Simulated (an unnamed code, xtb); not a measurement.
One start, two levels: [Al(Me)3(NH3)]+, reference geometry (rough parent molecule geometry).

```xyz
17

Al    -0.0334    -0.0265     0.3138
C     -2.0057     0.3465     0.4211
H     -2.5006     0.5768    -0.5300
H     -2.2197     1.1959     1.0767
H     -2.5598    -0.4966     0.8445
C      1.2353     1.4366     0.8502
H      0.7158     2.3395     1.1887
H      1.9345     1.7689     0.0731
H      1.8611     1.1258     1.6928
C      0.5828    -1.9284     0.5163
H     -0.1693    -2.5418     1.0218
H      1.4841    -2.0035     1.1319
H      0.8165    -2.4574    -0.4152
N      0.1877     0.1453    -1.7854
H      1.1708     0.1162    -2.0401
H     -0.2077     1.0232    -2.1102
H     -0.2924    -0.6204    -2.2501
```
Charge +1, spin multiplicity 2.

With GFN2-xTB as run in xtb the first stationary point (minimum) lies 4.25 kcal/mol below the start; the intended bonds are there, in a shape that is four-coordinate with largest angles of 116° and 116°; point group C3v.

Q: What does PBE0/def2-TZVP, unrestricted in the unnamed code give from the same start?

A: The same connectivity: the first stationary point (minimum) lies 23.2 kcal/mol below the start; the intended bonds are there, in a shape that is four-coordinate with largest angles of 136° and 107°; point group Cs.
Bond lengths (Å): Al1–C2 1.940, Al1–C6 2.329, Al1–C10 1.940, Al1–N14 2.026, C2–H3 1.093, C2–H4 1.093, C2–H5 1.097, C6–H7 1.086, C6–H8 1.086, C6–H9 1.086, C10–H11 1.093, C10–H12 1.093, C10–H13 1.097, N14–H15 1.019 (the first ones only); angles (°): C2–Al1–C6 100.2, C2–Al1–C10 135.9, C2–Al1–N14 107.0, C6–Al1–C10 100.2, C6–Al1–N14 100.7, C10–Al1–N14 107.0, Al1–C2–H3 114.1, Al1–C2–H4 111.2, Al1–C2–H5 108.9, H3–C2–H4 107.7, H3–C2–H5 107.5, H4–C2–H5 107.0, Al1–C6–H7 99.9, Al1–C6–H8 99.8 (the first ones only). GFN2-xTB: This xTB method has no spin polarisation; the multiplicity only sets the occupations.
PBE0: <S²> = 0.75. Bonds are judged by distance (1.2 times the sum of covalent radii, 1.32 for bridging hydrogen, 1.5 where pieces are held stiffly; atoms across a flat four-ring of two O, N, S or halogen bridges, and doubly bridged s-block atoms, are not joined).
